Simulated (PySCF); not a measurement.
Gas-phase reaction: InCH3 + 3 HF ⇌ InF3 + 4 H + CH2

Energies from PySCF (xtb for GFN2), thermal terms from the rigid-rotor harmonic-oscillator model, ideal gas at 1 bar. † marks an energy on the PBE0/def2-TZVP geometry and frequencies; other levels use their own. MP2 and CCSD(T) freeze the core. Open shells (unrestricted): H (multiplicity 2), CH2 (multiplicity 3); the rest are closed-shell singlets. GFN2 has no spin-polarisation term. B3LYP is the form with VWN-RPA correlation. In: scalar-relativistic def2 core potential, no spin-orbit coupling. InCH3: computed as isolated molecules; such fragments, hydroxides, amides, oligomers or adducts are transient or little studied in the gas. MP2 isn't extrapolated to the basis-set limit; its ΔH°(298 K) is 1025.3 kJ in def2-SVP and 1149.5 kJ in def2-TZVPP. CCSD(T) isn't extrapolated to the basis-set limit; its ΔH°(298 K) is 1091.2 kJ in def2-SVP and 1177.2 kJ in def2-TZVPP. The harmonic model lacks anharmonicity and excited electronic states, which grow with temperature; levels with a mode under 35 cm⁻¹ are left out.

| level | ΔE electronic, kJ | ΔH°(298 K), kJ | ΔS°(298 K), J/K | ΔG°(2000 K), kJ |
|---|---|---|---|---|
| B3LYP/def2-TZVP† | 1257 | 1167 | 184 | 709 |
| CCSD(T)/def2-SVP† | 1181 | 1091 | 184 | 633 |
| GFN2-xTB | 1399 | 1314 | 202 | 813 |
| HF/def2-TZVP† | 904 | 814 | 184 | 356 |
| MP2/def2-TZVPP† | 1239 | 1150 | 184 | 692 |
| PBE/def2-TZVP† | 1216 | 1127 | 184 | 669 |
| PBE0/def2-QZVP† | 1236 | 1147 | 184 | 689 |
| PBE0/def2-SVP† | 1205 | 1115 | 184 | 658 |
| LDA/def2-TZVP† | 1359 | 1270 | 184 | 812 |
ΔH° is lowest at HF/def2-TZVP† and highest at GFN2-xTB. No reference value is set beside these.
